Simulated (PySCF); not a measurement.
Gas-phase reaction: 2 COS + 2 CH₃OCH₃ → 2 SO₂ + C₃H₄ (propyne) + C₃H₈

Energies from PySCF, thermal terms from the rigid-rotor harmonic-oscillator model, ideal gas at 1 bar. 'Table' is the NASA 1993 thermochemical table (part measured, part estimated). † marks an energy on the PBE0/def2-TZVP geometry and frequencies; other levels use their own. CCSD(T) freezes the core. 6-31G* has spherical d functions here. All species are closed-shell singlets. For this reaction the table lies outside the span of B3LYP, CCSD(T), M06-2X, MP2, PBE0, r2SCAN, ωB97M-V, ωB97X-V in their largest bases here; which side is off was not settled. CCSD(T) isn't extrapolated to the basis-set limit; its ΔH°(298 K) is 423.9 kJ in def2-SVP and 193.3 kJ in def2-TZVPP. The harmonic model lacks anharmonicity and excited electronic states, which grow with temperature; levels with a mode under 35 cm⁻¹ are left out. Internal rotation in CH₃OCH₃, C₃H₈ is treated as a harmonic vibration of one conformer, which makes the entropy rough. Warning, large T1 diagnostic: SO₂ (CCSD(T)/def2-TZVPP†).

ΔH° and ΔS° at 298 K: table 131 kJ, 17 J/K; BLYP/def2-TZVP† 194 kJ, 20 J/K; CCSD(T)/def2-TZVPP† 193 kJ, 20 J/K; HF/6-31G* 477 kJ, 18 J/K.

Problem. With the heat capacities included, give log10 K at 500, 800, 1200, 1400, 2000 K for each.

Solution. 
| T (K) | table | BLYP/def2-TZVP† | CCSD(T)/def2-TZVPP† | HF/6-31G* |
|---|---|---|---|---|
| 500 | -12.8 | -19.2 | -19.1 | -48.9 |
| 800 | -7.6 | -11.6 | -11.5 | -30.2 |
| 1200 | -4.7 | -7.3 | -7.3 | -19.8 |
| 1400 | -3.9 | -6.1 | -6.1 | -16.9 |
| 2000 | -2.4 | -4.0 | -4.0 | -11.6 |
Ten kJ in ΔG° is worth 1.04 decades in K at 500 K and 0.26 at 2000 K. Holding ΔH° and ΔS° at their 298 K values would give -2.5 (table), -4.0 (BLYP/def2-TZVP†), -4.0 (CCSD(T)/def2-TZVPP†) at 2000 K.
